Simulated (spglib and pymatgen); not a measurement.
Space group Amm2 (No. 38); a = 8.2789 Å, b = 5.0865 Å, c = 8.8617 Å, α = β = γ = 90.00°

| atom | site | symmetry | x | y | z |
|---|---|---|---|---|---|
| Hf | 4c | .m. | 0.1817 | 0.0000 | 0.6672 |
| Hf | 4c | .m. | 0.2949 | 0.0000 | 0.3369 |
| Al | 2a | mm2 | 0.0000 | 0.0000 | 0.1669 |
| Al | 4e | m.. | 0.5000 | 0.2484 | 0.0829 |
| Al | 2b | mm2 | 0.5000 | 0.5000 | 0.3338 |
| Fe | 4c | .m. | 0.2453 | 0.0000 | 0.9970 |
| Fe | 4d | m.. | 0.0000 | 0.2507 | 0.4155 |

**Question.** Decompose the zone-centre vibrations into irreducible representations and say which are IR or Raman active.

**Answer.** Point group mm2, 12 atoms in the primitive cell, 36 modes. Γ = 12A1 + 5A2 + 10B1 + 9B2. Acoustic: A1 + B1 + B2. IR active: 11A1 + 9B1 + 8B2. Raman active: 11A1 + 5A2 + 9B1 + 8B2. Silent: none. (Labels as in phonopy's character tables, standard setting.)

The structure is the DFT-relaxed one (GGA, GGA+U or r2SCAN) of Materials Project entry mp-1224488. Worked out with spglib and pymatgen to 0.01 Å.
